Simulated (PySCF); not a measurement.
Gas-phase reaction: 6 SiH2Cl2 ⇌ c-Si3H6 + 3 HCl + 3 SiHCl3

Energies from PySCF, thermal terms from the rigid-rotor harmonic-oscillator model, ideal gas at 1 bar. † marks an energy on the PBE0/def2-TZVP geometry and frequencies; other levels use their own. MP2 and CCSD(T) freeze the core. 6-31G* has spherical d functions here. All species are closed-shell singlets. B3LYP is the form with VWN-RPA correlation. c-Si3H6: computed as isolated molecules; such fragments, hydroxides, amides, oligomers or adducts are transient or little studied in the gas. MP2 isn't extrapolated to the basis-set limit; its ΔH°(298 K) is 386.1 kJ in def2-SVP and 412.9 kJ in def2-TZVPP. CCSD(T) isn't extrapolated to the basis-set limit; its ΔH°(298 K) is 367.6 kJ in def2-SVP and 388.6 kJ in def2-TZVPP. The harmonic model lacks anharmonicity and excited electronic states, which grow with temperature; levels with a mode under 35 cm⁻¹ are left out.

```tsv
level	ΔE electronic, kJ	ΔH°(298 K), kJ	ΔS°(298 K), J/K	ΔG°(2500 K), kJ
B3LYP/6-31G*	436	419	86	153
B3LYP/def2-TZVP†	428	413	90	140
CCSD(T)/def2-SVP†	382	368	90	94
M06-2X/def2-TZVP†	444	429	90	155
MP2/def2-SVP†	401	386	90	112
MP2/def2-TZVPP†	428	413	90	139
PBE/def2-TZVP†	368	354	90	80
LDA/def2-TZVP†	362	347	90	74
ωB97M-V/def2-TZVP†	430	415	90	142
```
ΔH° is lowest at LDA/def2-TZVP† and highest at M06-2X/def2-TZVP†. No reference value is set beside these.
